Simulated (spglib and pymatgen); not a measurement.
## Eu2MgH6 in P-3m1

```cif
data_H6Eu2Mg
_chemical_formula_sum 'Eu2 Mg1 H6'
_space_group_name_H-M_alt 'P-3m1'
_space_group_IT_number 164
_space_group_name_Hall '-P 3 2"'
_cell_length_a 5.65984
_cell_length_b 5.65984
_cell_length_c 4.21887
_cell_angle_alpha 90.000
_cell_angle_beta 90.000
_cell_angle_gamma 120.000
loop_
_atom_site_label
_atom_site_type_symbol
_atom_site_symmetry_multiplicity
_atom_site_Wyckoff_symbol
_atom_site_fract_x
_atom_site_fract_y
_atom_site_fract_z
_atom_site_occupancy
Eu1 Eu 2 d 0.66667 0.33333 0.25920 1
Mg1 Mg 1 a 0.00000 0.00000 0.00000 1
H1 H 6 i 0.17869 0.35738 0.23960 1
```

### Question
Do the factor-group analysis of the Γ-point phonons.

### Answer
Point group -3m, 9 atoms in the primitive cell, 27 modes. Γ = 3A1g + A2g + 4Eg + A1u + 4A2u + 5Eu. Acoustic: A2u + Eu. IR active: 3A2u + 4Eu. Raman active: 3A1g + 4Eg. Silent: A2g + A1u. (Labels as in phonopy's character tables, standard setting.)

Coordinates from mp-644292 of the Materials Project (computed, not measured). By spglib and pymatgen, symprec 0.01 Å.
